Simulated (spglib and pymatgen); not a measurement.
Space group P4/nmm, origin choice 1 (No. 129); a = 4.2956 Å, b = 4.2956 Å, c = 10.5325 Å, α = 90.00°, β = 90.00°, γ = 90.00°

```tsv
atom	site	symmetry	x	y	z
Tb	2c	4mm	0.0000	0.5000	0.2495
Al	2b	-4m2	0.5000	0.5000	0.5000
Al	2c	4mm	0.5000	0.0000	0.1329
Au	2a	-4m2	0.0000	0.0000	0.0000
Au	2c	4mm	0.5000	0.0000	0.3664
```

Q: List all atoms of the conventional cell.

A: 10 atoms, in fractional coordinates:

```
atom       x       y       z
----  ------  ------  ------
Tb    0.0000  0.5000  0.2495
Tb    0.5000  0.0000  0.7505
Al    0.0000  0.0000  0.5000
Al    0.5000  0.5000  0.5000
Al    0.0000  0.5000  0.8671
Al    0.5000  0.0000  0.1329
Au    0.0000  0.0000  0.0000
Au    0.5000  0.5000  0.0000
Au    0.0000  0.5000  0.6336
Au    0.5000  0.0000  0.3664
```

The structure is the DFT-relaxed one (GGA, GGA+U or r2SCAN) of Materials Project entry mp-1078833. Worked out with spglib and pymatgen to 0.01 Å.
